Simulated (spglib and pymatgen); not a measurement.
Ba$_{2}$V(SiO$_{4}$)$_{2}$: tetragonal, a = 8.5162 Å, b = 8.5162 Å, c = 5.2549 Å, α = 90.00°, β = 90.00°, γ = 90.00°.

**Question.** Give the spacings of the planes (3 3 -2) and (332) and the angle between them.

**Answer.** d(3 3 -2) = 1.595 Å, d(332) = 1.595 Å, angle between normals 74.8°; both lie in the zone [1 -1 0].

**Question.** Give the spacings of the planes (-1 0 3) and (-2 3 2) and the angle between them.

**Answer.** d(-1 0 3) = 1.716 Å, d(-2 3 2) = 1.757 Å, angle between normals 42.4°; both lie in the zone [-9 -4 -3].

**Question.** Compute d for (212) and (-2 0 3) and their interplanar angle.

**Answer.** d(212) = 2.163 Å, d(-2 0 3) = 1.620 Å, angle between normals 55.4°; both lie in the zone [3 -10 2].

Coordinates from mp-19179 of the Materials Project (computed, not measured). Analysis: spglib and pymatgen, 0.01 Å.
